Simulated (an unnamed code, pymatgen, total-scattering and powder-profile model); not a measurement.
# Which form of RbTi2?

The pattern is calculated, not measured: kinematic powder X-ray diffraction, neutral independent atoms without anomalous dispersion, Lorentz-polarisation factor of an unpolarised beam without monochromator (pymatgen; isotropic B of 0.29 Å² (Rb) and 0.32 Å² (Ti)).

Reference patterns for Cu Kα (mean) X-rays, λ = 1.54184 Å (the strongest 22 lines at most, each phase's strongest in the range = 100):

A. RbTi2: P4/mmm, a = 3.592 Å, c = 7.192 Å, 3 atoms in the cell, 3.24 g/cm³.

d 7.192 Å (2.5, 001), d 3.596 Å (79, 002), d 3.592 Å (35, 100), d 3.214 Å (53, 101), d 2.542 Å (27, 102), d 2.395 Å (100, 111), d 1.994 Å (13, 103), d 1.798 Å (10, 004), d 1.796 Å (19, 200), d 1.744 Å (35, 113), d 1.608 Å (6.3, 104), d 1.607 Å (26, 202), d 1.607 Å (6.3, 210), d 1.568 Å (12, 211), d 1.467 Å (9.2, 212)

B. RbTi2: I4/mmm, a = 6.789 Å, c = 4.532 Å, 6 atoms in the cell, 2.88 g/cm³.

d 3.769 Å (58, 101), d 3.394 Å (100, 200), d 2.522 Å (39, 211), d 2.400 Å (37, 220), d 2.049 Å (45, 112), d 2.025 Å (10, 301), d 1.739 Å (12, 321), d 1.697 Å (12, 400), d 1.558 Å (34, 312), d 1.548 Å (8.2, 411), d 1.518 Å (16, 420), d 1.474 Å (3.5, 103)

All phases are invented structures, not known compounds.

Simulated profile: kinematic lines, pseudo-Voigt shape with a Gaussian part from the instrument and a Lorentzian part 0.9λ/(D cos θ) + 4ε tan θ from the sample; no absorption or asymmetry.

The scan: Cu Kα1 X-rays, λ = 1.5406 Å; 5° to 70° in steps of 0.02°; instrument width H² = U tan²θ + V tan θ + W with U = 0.0125, V = -0.00273, W = 0.00668 deg²; strongest peak 100000 counts, Poisson noise, background 1 % of it at low angle. Picked peaks:

| 2θ (°) | height |
| --- | --- |
| 18.465 | 1.1 |
| 23.586 | 59.5 |
| 26.233 | 100.0 |
| 35.564 | 38.0 |
| 37.438 | 35.8 |
| 44.165 | 40.5 |
| 44.727 | 9.0 |
| 52.593 | 10.1 |
| 53.983 | 9.7 |
| 59.246 | 27.0 |
| 59.703 | 6.4 |
| 60.986 | 12.0 |
| 62.990 | 2.6 |
| 69.447 | 3.5 |

**Question.** Which of the listed phases is the sample?

B (RbTi2, I4/mmm): its lines 101 (d = 3.769 Å) at 23.59°, 200 (d = 3.394 Å) at 26.23°, 211 (d = 2.522 Å) at 35.56° and 112 (d = 2.049 Å) at 44.16° stand free of the others.

The sample is form B alone (an ideal sample).

Measured cost of this study's runs, whether or not they are used above (RbTi2), all on 4 threads of AMD EPYC 9R45 (Zen 5), shared host:

| program | run | level | atoms | k-mesh | cutoff | runs | wall time |
| --- | --- | --- | --- | --- | --- | --- | --- |
| pymatgen | X-ray powder pattern | – | – | – | – | 2 | 0.74 to 0.8 s each |
| unnamed code | cell relaxation | r2SCAN | 3 | 5×5×7 | 500 eV | 1 | 25 s |
| unnamed code | cell relaxation | r2SCAN | 3 | 7×7×7 | 500 eV | 1 | 23 s |

[A formula made up here can match a known compound.]
